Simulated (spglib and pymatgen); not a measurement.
```cif
data_Bi4Cs12F24
_chemical_formula_sum 'Cs12 Bi4 F24'
_space_group_name_H-M_alt 'Fm-3m'
_space_group_IT_number 225
_space_group_name_Hall '-F 4 2 3'
_cell_length_a 10.07487
_cell_length_b 10.07487
_cell_length_c 10.07487
_cell_angle_alpha 90.000
_cell_angle_beta 90.000
_cell_angle_gamma 90.000
loop_
_atom_site_label
_atom_site_type_symbol
_atom_site_symmetry_multiplicity
_atom_site_Wyckoff_symbol
_atom_site_fract_x
_atom_site_fract_y
_atom_site_fract_z
_atom_site_occupancy
Cs1 Cs 8 c 0.25000 0.25000 0.25000 1
Cs2 Cs 4 b 0.50000 0.50000 0.50000 1
Bi1 Bi 4 a 0.00000 0.00000 0.00000 1
F1 F 24 e 0.00000 0.00000 0.22351 1
```

Treat the ions as point charges Cs +1, Bi +3, F -1: what are the Madelung potentials and the lattice sum per formula unit?

Ewald energy -81.81 eV per Cs3BiF6 (-7894 kJ/mol). Potentials: Cs (8c) -7.65 V, Cs (4b) -10.25 V, Bi (4a) -25.96 V, F (24e) 10.03 V (zero of potential: the cell average). This is the point-charge term alone, without repulsion, polarisation or covalency.

The structure is the DFT-relaxed one (GGA, GGA+U or r2SCAN) of Materials Project entry mp-1112606. (spglib and pymatgen; tolerance 0.01 Å.)
